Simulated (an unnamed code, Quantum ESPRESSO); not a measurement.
# 1T-HgClI, 1 layer: biaxial strain by an ASE script, part 2 of 2

Aim: band edges, gap and stiffness of 1T-HgClI, 1 layer under biaxial strain.

Quantum ESPRESSO 7.5; plane-wave DFT, PBE, GBRV ultrasoft pseudopotentials; geometry by the unnamed code with PAW datasets.

So far: Set-up; Relaxation with the unnamed code.

## 3. Running the series

Under ESM bc1 levels count from the vacuum, or from the mean of the two vacuum levels where the sheet has a dipole, so band edges at unlike strains can be compared.

Level of this step: plane-wave DFT, PBE, GBRV ultrasoft pseudopotentials (Quantum ESPRESSO 7.5).

Contents of run.py:

```python
import json
import numpy as np
from ase import Atoms
from ase.calculators.espresso import Espresso, EspressoProfile

profile = EspressoProfile(command='mpirun -n 2 pw.x -nk 2', pseudo_dir='../pseudo')
pseudopotentials = {'Cl': 'cl_pbe_v1.4.uspp.F.UPF', 'Hg': 'hg_pbe_v1.uspp.F.UPF', 'I': 'i_pbe_v1.uspp.F.UPF'}
system = {'ecutwfc': 40, 'ecutrho': 200, 'occupations': 'smearing', 'smearing': 'fd', 'degauss': 0.002}


def calculator(name, kpts, **extra):
    data = dict(control=dict(tprnfor=True, verbosity='high', disk_io='none'),
                system=system | extra,
                electrons=dict(conv_thr=1e-09, mixing_beta=0.4, mixing_mode='plain',
                               electron_maxstep=100))
    return Espresso(profile=profile, directory=name, pseudopotentials=pseudopotentials, kpts=kpts, input_data=data)


def centre(atoms):
    z = atoms.positions[:, 2]
    atoms.positions[:, 2] -= (z.max() + z.min()) / 2  # ESM wants the slab about z = 0
    return atoms

sheet = Atoms(
    ['I', 'Hg', 'Cl'],
    scaled_positions=[
        [0.6666666667, 0.3333333333, 0.4138625786],
        [0.0000000000, 0.0000000000, 0.5134343282],
        [0.3333333333, 0.6666666667, 0.5903330719]],
    cell=[
        [4.206394336031, 0.000000000000, 0.000000000000],
        [-2.103197168016, 3.642844353338, 0.000000000000],
        [0.000000000000, 0.000000000000, 17.905610119800]],
    pbc=True)

rows = []
for strain in [-0.03, -0.015, 0.0, 0.015, 0.03]:
    atoms = sheet.copy()
    atoms.set_cell(sheet.cell.array * [[1 + strain], [1 + strain], [1]], scale_atoms=True)
    atoms = centre(atoms)
    atoms.calc = calculator(f's{strain:+.3f}', (12, 12, 1), assume_isolated='esm', esm_bc='bc1', nbnd=17)
    energy = atoms.get_potential_energy()
    levels = np.array([atoms.calc.get_eigenvalues(kpt=i) for i in range(len(atoms.calc.get_ibz_k_points()))])
    top, bottom = levels[:, 12].max(), levels[:, 13].min()
    direct = (levels[:, 13] - levels[:, 12]).min()
    rows.append([strain, energy, top, bottom, direct])
    print(f'strain {strain:+.3f}: E = {energy:.5f} eV, valence top {top:.3f}, conduction bottom {bottom:.3f}, '
          f'gap {bottom - top:.3f}, least direct gap {direct:.3f} eV')

x, energy, top, bottom, direct = np.array(rows).T
area = np.linalg.norm(np.cross(*sheet.cell[:2]))
stiffness = np.polyfit(x, energy, 2)[0] / area * 16.0218  # C11 + C12, heights clamped
print(f'valence and conduction edges move by {np.polyfit(x, top, 1)[0]:.2f} and {np.polyfit(x, bottom, 1)[0]:.2f} eV per unit biaxial strain')
print(f'C11 + C12 with clamped heights: {stiffness:.1f} N/m')
json.dump(dict(rows=rows, stiffness=stiffness), open('result.json', 'w'))
```

Command:

```
> OMP_NUM_THREADS=1 python run.py
```

Log:

```text
strain -0.030: E = -2813.60173 eV, valence top -6.195, conduction bottom -4.616, gap 1.579, least direct gap 1.610 eV
strain -0.015: E = -2813.64313 eV, valence top -6.334, conduction bottom -4.751, gap 1.583, least direct gap 1.583 eV
strain +0.000: E = -2813.65839 eV, valence top -6.463, conduction bottom -4.913, gap 1.550, least direct gap 1.550 eV
strain +0.015: E = -2813.65095 eV, valence top -6.581, conduction bottom -5.070, gap 1.511, least direct gap 1.511 eV
strain +0.030: E = -2813.62370 eV, valence top -6.690, conduction bottom -5.222, gap 1.468, least direct gap 1.468 eV
valence and conduction edges move by -8.25 and -10.21 eV per unit biaxial strain
C11 + C12 with clamped heights: 53.1 N/m
```

The input that ASE wrote for the first run, and its log:

```
&CONTROL
   verbosity        = 'high'
   tprnfor          = .true.
   disk_io          = 'none'
   pseudo_dir       = '../pseudo'
/
&SYSTEM
   nbnd             = 17
   ecutwfc          = 40
   ecutrho          = 200
   occupations      = 'smearing'
   degauss          = 0.002
   smearing         = 'fd'
   assume_isolated  = 'esm'
   esm_bc           = 'bc1'
   ntyp             = 3
   nat              = 3
   ibrav            = 0
/
&ELECTRONS
   electron_maxstep = 100
   conv_thr         = 1e-09
   mixing_mode      = 'plain'
   mixing_beta      = 0.4
/
&IONS
/
&CELL
/
&FCP
/
&RISM
/
ATOMIC_SPECIES
I 126.90447 i_pbe_v1.uspp.F.UPF
Hg 200.592 hg_pbe_v1.uspp.F.UPF
Cl 35.45 cl_pbe_v1.4.uspp.F.UPF

K_POINTS automatic
12 12 1  0 0 0

CELL_PARAMETERS angstrom
4.08020250595007 0.00000000000000 0.00000000000000
-2.04010125297552 3.53355902273786 0.00000000000000
0.00000000000000 0.00000000000000 17.90561011980000

ATOMIC_POSITIONS angstrom
I 2.0401012532 1.1778530075 -1.5799059253  
Hg 0.0000000000 0.0000000000 0.2029870019  
Cl -0.0000000002 2.3557060153 1.5799059253
```

```text
Program PWSCF v.7.5 starts
[citation notice left out]

     Parallel version (MPI & OpenMP), running on       2 processor cores
     Number of MPI processes:                 2
     Threads/MPI process:                     1

     MPI processes distributed on     1 nodes
[... 1 line left out ...]

Warning: card &CELL ignored
Warning: card &FCP ignored
Warning: card &RISM ignored

     Current dimensions of program PWSCF are:
     Max number of different atomic species (ntypx) = 10
     Max number of k-points (npk) =  40000
     Max angular momentum in pseudopotentials (lmaxx) =  4
     Message from routine setup:
     using ibrav=0 with symmetry is DISCOURAGED, use correct ibrav instead

     K-points division:     npool     =       2
     Subspace diagonalization in iterative solution of the eigenvalue problem:
     a serial algorithm will be used

     G-vector sticks info
     --------------------
     sticks:   dense  smooth     PW     G-vecs:    dense   smooth      PW
     Sum         823     649    199                83259    59573    9583

     Using Slab Decomposition

     bravais-lattice index     =            0
     lattice parameter (alat)  =       7.7105  a.u.
     unit-cell volume          =    1742.1269 (a.u.)^3
     number of atoms/cell      =            3
     number of atomic types    =            3
     number of electrons       =        26.00
     number of Kohn-Sham states=           17
     kinetic-energy cutoff     =      40.0000  Ry
     charge density cutoff     =     200.0000  Ry
     scf convergence threshold =      1.0E-09
     mixing beta               =       0.4000
     number of iterations used =            8  plain     mixing
     Exchange-correlation=  SLA  PW   PBX  PBC
                           (   1   4   3   4   0   0   0)

     Effective Screening Medium Method
     =================================
     Boundary Conditions: Vacuum-Slab-Vacuum
     total charge in unit cell        =   0.0000
     grid points for fit at edges     =        4

[... 10 lines left out ...]
     PseudoPot. # 1 for I  read from file:
     ../pseudo/i_pbe_v1.uspp.F.UPF
     Pseudo is Ultrasoft + core correction, Zval =  7.0
     Generated by new atomic code, or converted to UPF format
     Using radial grid of  893 points,  6 beta functions with:
                l(1) =   0
                l(2) =   0
                l(3) =   1
                l(4) =   1
                l(5) =   2
                l(6) =   2
     Q(r) pseudized with  8 coefficients,  rinner =    1.500   1.500   1.500
                                                       1.500   1.500

     PseudoPot. # 2 for Hg read from file:
     ../pseudo/hg_pbe_v1.uspp.F.UPF
     Pseudo is Ultrasoft + core correction, Zval = 12.0
     Generated by new atomic code, or converted to UPF format
     Using radial grid of  985 points,  6 beta functions with:
                l(1) =   0
                l(2) =   0
[... 486 lines left out ...]

          k = 0.0000 0.0000 0.0000 (  7467 PWs)   bands (ev):

   -20.7631 -18.4699 -12.5814 -12.5814 -12.3802 -12.0115 -12.0115 -10.2412
    -7.9283  -7.9283  -7.8931  -6.1947  -6.1947  -4.5849  -1.5853  -0.8574
    -0.1837

     occupation numbers
     1.0000   1.0000   1.0000   1.0000   1.0000   1.0000   1.0000   1.0000
     1.0000   1.0000   1.0000   1.0000   1.0000   0.0000   0.0000   0.0000
     0.0000

[... 144 lines left out ...]

     the Fermi energy is    -5.4879 ev

!    total energy              =    -206.79593092 Ry
     estimated scf accuracy    <          4.1E-10 Ry
     smearing contrib. (-TS)   =      -0.00000000 Ry
     internal energy E=F+TS    =    -206.79593092 Ry

     The total energy is F=E-TS. E is the sum of the following terms:
     one-electron contribution =     434.70073266 Ry
     hartree contribution      =    -211.01132037 Ry
     xc contribution           =     -96.92053699 Ry
     ewald contribution        =    -333.56480622 Ry

     convergence has been achieved in  17 iterations

     negative rho (up, down):  1.510E-02 0.000E+00

     Forces acting on atoms (cartesian axes, Ry/au):

     atom    1 type  1   force =     0.00000000    0.00000000   -0.01429600
     atom    2 type  2   force =     0.00000000    0.00000000    0.00140304
     atom    3 type  3   force =     0.00000000   -0.00000000    0.01293088
     The non-local contrib.  to forces
     atom    1 type  1   force =     0.00000000   -0.00000000    0.09609070
     atom    2 type  2   force =     0.00000000    0.00000000    0.07559402
     atom    3 type  3   force =     0.00000000    0.00000000   -0.14196326
     The ionic contribution  to forces
     atom    1 type  1   force =    -0.00000000    0.00000000  -30.13272663
     atom    2 type  2   force =    -0.00000000    0.00000000    1.90781319
     atom    3 type  3   force =     0.00000000   -0.00000000   28.22491344
     The local contribution  to forces
     atom    1 type  1   force =    -0.00000000    0.00000000   30.03716837
     atom    2 type  2   force =    -0.00000000   -0.00000000   -1.97666855
     atom    3 type  3   force =     0.00000000   -0.00000000  -28.07333085
     The core correction contribution to forces
     atom    1 type  1   force =     0.00000000   -0.00000000   -0.01483824
     atom    2 type  2   force =     0.00000000   -0.00000000   -0.00535722
     atom    3 type  3   force =    -0.00000000    0.00000000    0.00327124
     The Hubbard contrib.    to forces
     atom    1 type  1   force =     0.00000000    0.00000000    0.00000000
     atom    2 type  2   force =     0.00000000    0.00000000    0.00000000
     atom    3 type  3   force =     0.00000000    0.00000000    0.00000000
     The SCF correction term to forces
     atom    1 type  1   force =    -0.00000000    0.00000000    0.00000980
     atom    2 type  2   force =    -0.00000000    0.00000000    0.00002159
     atom    3 type  3   force =     0.00000000   -0.00000000    0.00004031

     Total force =     0.019327     Total SCF correction =     0.000047
     Message from routine punch:
     Nothing written, as per user request (disk_io='none')

[... 1 line left out ...]

[... 1 line left out ...]

[... 1 line left out ...]

[... 3 lines left out ...]

[... 1 line left out ...]

[... 2 lines left out ...]

[... 1 line left out ...]

[... 1 line left out ...]

=------------------------------------------------------------------------------=
   JOB DONE.
=------------------------------------------------------------------------------=
```

Read from the output:

```
biaxial stiffness : 53.11 N/m
```

Table of band edge from the vacuum level by biaxial strain:

| biaxial strain (%) | valence top (eV) | conduction bottom (eV) |
| --- | --- | --- |
| -3.00 | -6.19 | -4.62 |
| -1.50 | -6.33 | -4.75 |
| 0.00 | -6.46 | -4.91 |
| 1.50 | -6.58 | -5.07 |
| 3.00 | -6.69 | -5.22 |

Table of gap by biaxial strain:

| biaxial strain (%) | on the mesh (eV) | least direct (eV) |
| --- | --- | --- |
| -3.00 | 1.58 | 1.61 |
| -1.50 | 1.58 | 1.58 |
| 0.00 | 1.55 | 1.55 |
| 1.50 | 1.51 | 1.51 |
| 3.00 | 1.47 | 1.47 |

The energy over the lowest by biaxial strain:

| biaxial strain (%) | energy over the lowest (meV) |
| --- | --- |
| -3.00 | 56.7 |
| -1.50 | 15.3 |
| 0.00 | 0 |
| 1.50 | 7.43 |
| 3.00 | 34.7 |

## 4. Running the series: PBE, SSSP efficiency

Level of this step: plane-wave DFT, PBE, SSSP efficiency pseudopotentials (Quantum ESPRESSO 7.5).

run.py is the input of step 3 with these lines changed:

```diff
@@ -6,4 +6,4 @@
 profile = EspressoProfile(command='mpirun -n 2 pw.x -nk 2', pseudo_dir='../pseudo')
-pseudopotentials = {'Cl': 'cl_pbe_v1.4.uspp.F.UPF', 'Hg': 'hg_pbe_v1.uspp.F.UPF', 'I': 'i_pbe_v1.uspp.F.UPF'}
-system = {'ecutwfc': 40, 'ecutrho': 200, 'occupations': 'smearing', 'smearing': 'fd', 'degauss': 0.002}
+pseudopotentials = {'Cl': 'cl_pbe_v1.4.uspp.F.UPF', 'Hg': 'Hg_ONCV_PBE-1.0.oncvpsp.upf', 'I': 'I.pbe-n-kjpaw_psl.0.2.UPF'}
+system = {'ecutwfc': 45, 'ecutrho': 360, 'occupations': 'smearing', 'smearing': 'fd', 'degauss': 0.002}
 
@@ -40,7 +40,7 @@
     atoms = centre(atoms)
-    atoms.calc = calculator(f's{strain:+.3f}', (12, 12, 1), assume_isolated='esm', esm_bc='bc1', nbnd=17)
+    atoms.calc = calculator(f's{strain:+.3f}', (12, 12, 1), assume_isolated='esm', esm_bc='bc1', nbnd=21)
     energy = atoms.get_potential_energy()
     levels = np.array([atoms.calc.get_eigenvalues(kpt=i) for i in range(len(atoms.calc.get_ibz_k_points()))])
-    top, bottom = levels[:, 12].max(), levels[:, 13].min()
-    direct = (levels[:, 13] - levels[:, 12]).min()
+    top, bottom = levels[:, 16].max(), levels[:, 17].min()
+    direct = (levels[:, 17] - levels[:, 16]).min()
     rows.append([strain, energy, top, bottom, direct])
```

Command:

```
> OMP_NUM_THREADS=1 python run.py
```

Log:

```text
strain -0.030: E = -9829.05412 eV, valence top -6.201, conduction bottom -4.599, gap 1.602, least direct gap 1.643 eV
strain -0.015: E = -9829.09152 eV, valence top -6.340, conduction bottom -4.725, gap 1.615, least direct gap 1.615 eV
strain +0.000: E = -9829.10315 eV, valence top -6.468, conduction bottom -4.888, gap 1.580, least direct gap 1.580 eV
strain +0.015: E = -9829.09238 eV, valence top -6.586, conduction bottom -5.047, gap 1.539, least direct gap 1.539 eV
strain +0.030: E = -9829.06208 eV, valence top -6.695, conduction bottom -5.200, gap 1.495, least direct gap 1.495 eV
valence and conduction edges move by -8.23 and -10.16 eV per unit biaxial strain
C11 + C12 with clamped heights: 52.4 N/m
```

This step gave:

| Property | Result |
| --- | --- |
| biaxial stiffness | 52.38 N/m |

The band edge from the vacuum level by biaxial strain:

| biaxial strain (%) | valence top (eV) | conduction bottom (eV) |
| --- | --- | --- |
| -3.00 | -6.20 | -4.60 |
| -1.50 | -6.34 | -4.73 |
| 0.00 | -6.47 | -4.89 |
| 1.50 | -6.59 | -5.05 |
| 3.00 | -6.69 | -5.2 |

Gap against biaxial strain:

| biaxial strain (%) | on the mesh (eV) | least direct (eV) |
| --- | --- | --- |
| -3.00 | 1.60 | 1.64 |
| -1.50 | 1.61 | 1.61 |
| 0.00 | 1.58 | 1.58 |
| 1.50 | 1.54 | 1.54 |
| 3.00 | 1.49 | 1.49 |

The energy over the lowest by biaxial strain:

| biaxial strain (%) | energy over the lowest (meV) |
| --- | --- |
| -3.00 | 49.0 |
| -1.50 | 11.6 |
| 0.00 | 0 |
| 1.50 | 10.8 |
| 3.00 | 41.1 |

## 5. Running the series, with pools = 64

Another try, with an input changed as a hurried user might.

Level of this step: plane-wave DFT, PBE, GBRV ultrasoft pseudopotentials (Quantum ESPRESSO 7.5).

run.py is the input of step 3 with these lines changed:

```diff
@@ -5,3 +5,3 @@
 
-profile = EspressoProfile(command='mpirun -n 2 pw.x -nk 2', pseudo_dir='../pseudo')
+profile = EspressoProfile(command='mpirun -n 2 pw.x -nk 64', pseudo_dir='../pseudo')
 pseudopotentials = {'Cl': 'cl_pbe_v1.4.uspp.F.UPF', 'Hg': 'hg_pbe_v1.uspp.F.UPF', 'I': 'i_pbe_v1.uspp.F.UPF'}
@@ -14,3 +14,3 @@
                 electrons=dict(conv_thr=1e-09, mixing_beta=0.4, mixing_mode='plain',
-                               electron_maxstep=100))
+                               electron_maxstep=60))
     return Espresso(profile=profile, directory=name, pseudopotentials=pseudopotentials, kpts=kpts, input_data=data)
@@ -36,3 +36,3 @@
 rows = []
-for strain in [-0.03, -0.015, 0.0, 0.015, 0.03]:
+for strain in [-0.03, -0.015, 0.0]:
     atoms = sheet.copy()
```

Command:

```
> OMP_NUM_THREADS=1 python run.py
```

Log:

```text
subprocess.CalledProcessError: the calculator's command failed
```

The input that ASE wrote for the run that failed, and its log:

```
&CONTROL
   verbosity        = 'high'
   tprnfor          = .true.
   disk_io          = 'none'
   pseudo_dir       = '../pseudo'
/
&SYSTEM
   nbnd             = 17
   ecutwfc          = 40
   ecutrho          = 200
   occupations      = 'smearing'
   degauss          = 0.002
   smearing         = 'fd'
   assume_isolated  = 'esm'
   esm_bc           = 'bc1'
   ntyp             = 3
   nat              = 3
   ibrav            = 0
/
&ELECTRONS
   electron_maxstep = 60
   conv_thr         = 1e-09
   mixing_mode      = 'plain'
   mixing_beta      = 0.4
/
&IONS
/
&CELL
/
&FCP
/
&RISM
/
ATOMIC_SPECIES
I 126.90447 i_pbe_v1.uspp.F.UPF
Hg 200.592 hg_pbe_v1.uspp.F.UPF
Cl 35.45 cl_pbe_v1.4.uspp.F.UPF

K_POINTS automatic
12 12 1  0 0 0

CELL_PARAMETERS angstrom
4.08020250595007 0.00000000000000 0.00000000000000
-2.04010125297552 3.53355902273786 0.00000000000000
0.00000000000000 0.00000000000000 17.90561011980000

ATOMIC_POSITIONS angstrom
I 2.0401012532 1.1778530075 -1.5799059253  
Hg 0.0000000000 0.0000000000 0.2029870019  
Cl -0.0000000002 2.3557060153 1.5799059253
```

```text
Program PWSCF v.7.5 starts
[citation notice left out]

     Parallel version (MPI & OpenMP), running on       2 processor cores
     Number of MPI processes:                 2
     Threads/MPI process:                     1

     MPI processes distributed on     1 nodes
[... 1 line left out ...]

Warning: card &CELL ignored
Warning: card &FCP ignored
Warning: card &RISM ignored

     Current dimensions of program PWSCF are:
     Max number of different atomic species (ntypx) = 10
     Max number of k-points (npk) =  40000
     Max angular momentum in pseudopotentials (lmaxx) =  4
     Message from routine setup:
     using ibrav=0 with symmetry is DISCOURAGED, use correct ibrav instead

 %%%%%%%%%%%%%%%%%%%%%%%%%%%%%%%%%%%%%%%%%%%%%%%%%%%%%%%%%%%%%%%%%%%%%%%%%%%%%%
     Error in routine mp_start_pools (1):
     invalid number of pools, out of range
 %%%%%%%%%%%%%%%%%%%%%%%%%%%%%%%%%%%%%%%%%%%%%%%%%%%%%%%%%%%%%%%%%%%%%%%%%%%%%%

     stopping ...
```

The run ended with an error.

The fault put into the input: more pools than k-points or ranks (pools = 64).

The number of pools must divide the number of ranks; pools beyond the number of k-points stand idle.

## 6. The arithmetic

Under equal strain ε in the plane, E = A (C11 + C12) ε². From the points at ±1.5 %: d²E/dε² = (15.26 + 7.43 − 2 × 0.00) meV / 0.015² = 101 eV, and 101/(2 × 15.323 Å²) × 16.02 = 53 N/m.

## 7. Summary of results

| Item | Value |
| --- | --- |
| C11 + C12, heights clamped, PBE, GBRV ultrasoft | 53 N/m |
| gap on the mesh at zero strain, PBE, GBRV ultrasoft | 1.55 eV |
| valence top below the mean of the two vacuum levels at zero strain, PBE, GBRV ultrasoft | 6.46 eV |
| shift of the valence top per unit biaxial strain, PBE, GBRV ultrasoft | -8.3 eV |
| shift of the conduction bottom per unit biaxial strain, PBE, GBRV ultrasoft | -10.2 eV |
| C11 + C12, heights clamped, PBE, SSSP efficiency | 52 N/m |
| gap on the mesh at zero strain, PBE, SSSP efficiency | 1.58 eV |
| valence top below the mean of the two vacuum levels at zero strain, PBE, SSSP efficiency | 6.47 eV |
| shift of the valence top per unit biaxial strain, PBE, SSSP efficiency | -8.2 eV |
| shift of the conduction bottom per unit biaxial strain, PBE, SSSP efficiency | -10.2 eV |

What this shows: The sheet's biaxial stiffness comes to 53 N/m and its gap at zero strain to 1.55 eV (PBE, GBRV ultrasoft). From −3 % to +3 % the gap on the mesh goes from 1.58 to 1.47 eV; it is direct at some strains and indirect at others. Heights are clamped under strain, which makes a sheet with several atomic planes too stiff. Semilocal gaps are too small. The sheet carries a dipole, so the two faces have unlike vacuum levels and the zero lies between them. Spin-orbit coupling is left out; depending on the atoms that carry the levels of interest, it can split and shift them by tenths of an eV to an eV or more.

[Logs are printed without paths, hosts, clocks, repeated set-up lines and the standing remarks that a program may print on its own settings, such as how far it seeks lower states.]

[Hosts, paths, dates, database ids (printed as entryN), source tags and the programs' standing remarks are cut or masked in the printed files.]

[Maps of the electrostatic potential energy from the unnamed code leave out the sawtooth potential of an applied field or a dipole correction, so their vacuum need not be flat; planar profiles and work functions include it.]
